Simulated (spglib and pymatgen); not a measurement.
Simulated powder pattern, Fe Kα, λ = 1.93735 Å (kinematic, ideal powder, no thermal factors, no anomalous dispersion; the 14 strongest lines at most, above 1 %, up to 2θ = 90°):

```json
[
 {"2θ (°)": "21.08", "I/Imax (%)": "27"},
 {"2θ (°)": "28.37", "I/Imax (%)": "35"},
 {"2θ (°)": "37.51", "I/Imax (%)": "4.7"},
 {"2θ (°)": "41.75", "I/Imax (%)": "49"},
 {"2θ (°)": "43.42", "I/Imax (%)": "100"},
 {"2θ (°)": "54.09", "I/Imax (%)": "75"},
 {"2θ (°)": "58.29", "I/Imax (%)": "67"},
 {"2θ (°)": "58.70", "I/Imax (%)": "8.0"},
 {"2θ (°)": "61.41", "I/Imax (%)": "27"},
 {"2θ (°)": "62.20", "I/Imax (%)": "9.0"},
 {"2θ (°)": "70.58", "I/Imax (%)": "21"},
 {"2θ (°)": "78.98", "I/Imax (%)": "8.7"},
 {"2θ (°)": "80.04", "I/Imax (%)": "25"},
 {"2θ (°)": "86.28", "I/Imax (%)": "22"}
]
```

Problem. Which structure gives this pattern?
A) Ca(ZnGe)2, I4/mmm (No. 139), a = b = 4.2605 Å, c = 10.5926 Å, α = β = γ = 90.00°
B) Ca(ZnP)2, P-3m1 (No. 164), a = b = 4.0154 Å, c = 6.8129 Å, α = β = 90.00°, γ = 120.00°
C) ZnGeO3, R-3, hexagonal axes (No. 148), a = b = 5.0454 Å, c = 14.0826 Å, α = β = 90.00°, γ = 120.00°
D) EuZnGe, P6₃/mmc (No. 194), a = b = 4.2801 Å, c = 8.6623 Å, α = β = 90.00°, γ = 120.00°

Solution. A, Ca(ZnGe)2, I4/mmm (No. 139), a = b = 4.2605 Å, c = 10.5926 Å, α = β = γ = 90.00°

Other candidates: EuZnGe, DFT-relaxed, Materials Project mp-9873; Ca(ZnP)2, DFT-relaxed, Materials Project mp-9569; ZnGeO3, DFT-relaxed, Materials Project mp-8285.

Structure: Materials Project mp-13911, relaxed with DFT. Worked out with spglib and pymatgen to 0.01 Å.
